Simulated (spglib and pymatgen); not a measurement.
This cell was written in a non-standard basis with a shifted origin.

```
CELL_PARAMETERS angstrom
      4.89452    11.97873     0.38488
      9.14154     0.66754     5.49891
      5.95411     4.56914    -0.20196
ATOMIC_POSITIONS crystal
  Ca 0.49358 0.84827 0.00198
  Ca 0.49358 0.34827 0.00198
  Cl 0.43099 0.53825 0.18417
  Cl 0.99314 0.65785 0.94027
  Cl 0.55059 0.15785 0.82537
  Cl 0.55059 0.09570 0.38752
  Cl 0.99314 0.03825 0.05987
  Cl 0.43099 0.59570 0.62672
  Rb 0.99778 0.10037 0.49778
  Rb 0.99778 0.60037 0.49778
```

Problem. Find the space group, the conventional cell and the occupied Wyckoff positions.

Solution. Trigonal, point group 3m, Pearson symbol hR10; the primitive cell holds 10 atoms. Sites, in one of the equivalent choices of origin:

Space group R3c, hexagonal axes (No. 161); a = b = 7.608 Å, c = 18.267 Å, α = β = 90.00°, γ = 120.00°

```json
[
 {"atom": "Rb", "site": "6a", "symmetry": "3.", "x": "0.0000", "y": "0.0000", "z": "0.2580"},
 {"atom": "Ca", "site": "6a", "symmetry": "3.", "x": "0.0000", "y": "0.0000", "z": "0.0059"},
 {"atom": "Cl", "site": "18b", "symmetry": "1", "x": "0.2272", "y": "0.3349", "z": "0.0882"}
]
```

Coordinates from mp-998324 of the Materials Project (computed, not measured). (spglib and pymatgen; tolerance 0.01 Å.)
